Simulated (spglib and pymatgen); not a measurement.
NdSi2Rh3 in Imma

Space group Imma (No. 74); a = 7.1519 Å, b = 9.7089 Å, c = 5.5846 Å, α = 90.00°, β = 90.00°, γ = 90.00°

```json
[
 {"atom": "Nd", "site": "4e", "symmetry": "mm2", "x": "0.0000", "y": "0.2500", "z": "0.7117"},
 {"atom": "Si", "site": "8h", "symmetry": "m..", "x": "0.0000", "y": "0.0782", "z": "0.1981"},
 {"atom": "Rh", "site": "8f", "symmetry": "2..", "x": "0.2832", "y": "0.0000", "z": "0.0000"},
 {"atom": "Rh", "site": "4c", "symmetry": ".2/m.", "x": "0.2500", "y": "0.2500", "z": "0.2500"}
]
```

Q: Describe the stacking of atomic layers parallel to (010) and the surface mesh of an ideal cut.

A: Surface mesh 5.585 Å × 7.152 Å, angle 90.0°, area 39.94 Å². The stacking repeats (up to a lateral shift) every 4.854 Å. Layers (atoms within 0.1 Å grouped), per mesh:

| layer | height (Å) | atoms | gap to next (Å) |
|---|---|---|---|
| 1 | 0.00 | Nd2 Rh2 | 1.67 |
| 2 | 1.67 | Si2 | 0.76 |
| 3 | 2.43 | Rh4 | 0.76 |
| 4 | 3.19 | Si2 | 1.67 |

Coordinates from mp-1103026 of the Materials Project (computed, not measured). Worked out with spglib and pymatgen to 0.01 Å.
